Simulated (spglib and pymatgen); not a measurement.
Rb$_{2}$ScTlCl$_{6}$: a form to analyse

```yaml
crystal:
  lattice:
    - [0.00000, 5.56058, 5.56058]
    - [5.56058, 0.00000, 5.56058]
    - [5.56058, 5.56058, 0.00000]
  atoms:
    - { symbol: Rb, position: [0.75000, 0.75000, 0.75000] }
    - { symbol: Rb, position: [0.25000, 0.25000, 0.25000] }
    - { symbol: Sc, position: [0.00000, 0.00000, 0.00000] }
    - { symbol: Tl, position: [0.50000, 0.50000, 0.50000] }
    - { symbol: Cl, position: [0.77531, 0.22469, 0.22469] }
    - { symbol: Cl, position: [0.22469, 0.77531, 0.77531] }
    - { symbol: Cl, position: [0.22469, 0.77531, 0.22469] }
    - { symbol: Cl, position: [0.77531, 0.22469, 0.77531] }
    - { symbol: Cl, position: [0.22469, 0.22469, 0.77531] }
    - { symbol: Cl, position: [0.77531, 0.77531, 0.22469] }
```

Problem. Write the same structure as an XYZ file.

Solution. 
```xyz
10
Lattice="0.0000 5.5606 5.5606 5.5606 0.0000 5.5606 5.5606 5.5606 0.0000" Properties=species:S:1:pos:R:3 pbc="T T T"
Rb     8.3409     8.3409     8.3409
Rb     2.7803     2.7803     2.7803
Sc     0.0000     0.0000     0.0000
Tl     5.5606     5.5606     5.5606
Cl     2.4988     5.5606     5.5606
Cl     8.6223     5.5606     5.5606
Cl     5.5606     2.4988     5.5606
Cl     5.5606     8.6223     5.5606
Cl     5.5606     5.5606     2.4988
Cl     5.5606     5.5606     8.6223
```

The structure is the DFT-relaxed one (GGA, GGA+U or r2SCAN) of Materials Project entry mp-1114003. (spglib and pymatgen; tolerance 0.01 Å.)
